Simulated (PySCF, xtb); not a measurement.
C₂HF₄, SMILES F[C](F)C(F)F, multiplicity 2. Other conformers were not sampled.

Harmonic wavenumbers (cm⁻¹) from GFN2-xTB (xtb) at its own minimum, in rising order: 43, 178, 220, 364, 479, 505, 615, 838, 971, 1049, 1178, 1226, 1267, 1303, 2899.

Task: What does PBE0-D3(BJ)/def2-SVP run with PySCF give at its own minimum? (The exact figures need the calculation; the answer reports its results.)

Result: 61, 213, 230, 418, 554, 615, 756, 902, 1128, 1191, 1294, 1381, 1388, 1476, 3113. Paired by order, the mean absolute difference is 106 cm⁻¹ and the zero-point energies are 18.8 and 21.0 kcal/mol.
